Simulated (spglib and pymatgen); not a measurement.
TlF: a form to analyse

Space group Aem2 (No. 39); a = 6.316 Å, b = 5.416 Å, c = 5.475 Å, α = β = γ = 90.00°

```csv
atom,site,symmetry,x,y,z
Tl,4c,.m.,0.2535,0.2500,0.2202
F,4c,.m.,0.6474,0.2500,0.1978
```

Treat the ions as point charges Tl +1, F -1: what are the Madelung potentials and the lattice sum per formula unit?

Ewald energy -8.45 eV per TlF (-816 kJ/mol). Potentials: Tl (4c) -9.05 V, F (4c) 7.85 V (zero of potential: the cell average). This is the point-charge term alone, without repulsion, polarisation or covalency.

Structure: Materials Project mp-558134, relaxed with DFT. Analysis: spglib and pymatgen, 0.01 Å.
